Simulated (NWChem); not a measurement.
Molecule: CH₅Cl₂NSi; SMILES CN[SiH](Cl)Cl

Results from NWChem. Each level has its own optimisation; frequencies are unscaled. One conformer.

```tsv
level	r N–Si (Å)	r H–Si (Å)	r C–N (Å)	r H–N (Å)	highest harmonic frequency (cm⁻¹)	lowest (cm⁻¹)	zero-point energy (kcal/mol)	dipole (D)
Hartree-Fock/3-21G	1.705	1.462	1.479	1.002	3766	51	44.9	4.99
B3LYP/3-21G	1.720	1.479	1.485	1.018	3530	46	42.1	4.65
PBE-D3(BJ)/def2-SVP	1.718	1.492	1.456	1.024	3510	51	40.8	2.45
```
